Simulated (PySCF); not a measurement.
C4H5BO2, SMILES O1B(C=C)OC=C1. Atoms are numbered in the order given.

```xyz
12

C     -0.3661     2.6817     0.0000
C      0.5856     1.7390     0.0000
B      0.2423     0.2260     0.0000
O     -1.0417    -0.2996     0.0000
C     -0.8831    -1.6649     0.0000
C      0.4229    -1.9667     0.0000
O      1.1641    -0.8084     0.0000
H     -1.4288     2.4125     0.0000
H     -0.1307     3.7523     0.0000
H      1.6387     2.0452     0.0000
H     -1.7733    -2.2911     0.0000
H      0.9484    -2.9198     0.0000
```
Charge 0, spin multiplicity 1.

Geometry optimised at ωB97X-D3(BJ)/def2-SVP. The structure was generated by enumeration, and PubChem lists no compound with its InChIKey, so it may never have been made. The values are those of a single conformer.

The numbers are results of HF/def2-TZVP (PySCF), not measurements.

Atomic charges (e):

```
atom  Löwdin  Mulliken
----  ------  --------
C1     -0.12     -0.17
C2     -0.13     -0.36
B3     -0.69      0.68
O4      0.33     -0.44
C5     -0.20      0.01
C6     -0.20      0.00
O7      0.34     -0.42
H8      0.13      0.15
H9      0.12      0.13
H10     0.15      0.13
H11     0.13      0.15
H12     0.13      0.15
```

Computed Mayer and Wiberg (Löwdin basis) orders of the bonds:
| bond | Mayer | Wiberg |
|---|---|---|
| C1–C2 | 1.90 | 2.10 |
| C2–B3 | 1.02 | 1.19 |
| B3–O4 | 1.10 | 1.65 |
| O4–C5 | 0.99 | 1.42 |
| C5–C6 | 1.91 | 2.01 |
| B3–O7 | 1.12 | 1.66 |
| C6–O7 | 0.99 | 1.42 |
| C1–H8 | 0.96 | 0.89 |
| C1–H9 | 0.97 | 0.90 |
| C2–H10 | 0.97 | 0.81 |
| C5–H11 | 0.97 | 0.88 |
| C6–H12 | 0.98 | 0.88 |
